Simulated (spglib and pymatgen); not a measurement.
A powder of SrAlGe is hexagonal.

Simulated powder pattern, Cu Kα, λ = 1.54184 Å (kinematic, ideal powder, no thermal factors, no anomalous dispersion; the 18 strongest lines at most, above 1 %, up to 2θ = 90°):

```tsv
2θ (°)	I/Imax (%)
23.92	13
30.45	100
37.64	16
42.06	35
45.09	5.0
48.96	2.0
52.80	21
57.71	27
63.36	1.8
63.53	12
66.48	1.5
69.70	18
76.86	5.8
79.00	1.9
79.15	6.2
80.37	1.7
88.90	8.2
```

Question: Index the lines and give the lattice centring and cell parameters.

Answer: Centring P, a = b = 4.2965 Å, c = 4.7790 Å, α = β = 90.00°, γ = 120.00°. Lines: 23.92° (1 0 -1 0), 30.45° (1 0 -1 1), 37.64° (0002), 42.06° (1 1 -2 0), 45.09° (1 0 -1 2), 48.96° (2 0 -2 0), 52.80° (2 0 -2 1), 57.71° (1 1 -2 2), 63.36° (2 0 -2 2), 63.53° (1 0 -1 3), 66.48° (2 1 -3 0), 69.70° (2 1 -3 1), 76.86° (3 0 -3 0), 79.00° (2 1 -3 2), 79.15° (2 0 -2 3), 80.37° (0004), 88.90° (3 0 -3 2). The structure behind the pattern has space group P-6m2 (No. 187); the lines alone need not fix it.

Coordinates from mp-13311 of the Materials Project (computed, not measured). (spglib and pymatgen; tolerance 0.01 Å.)
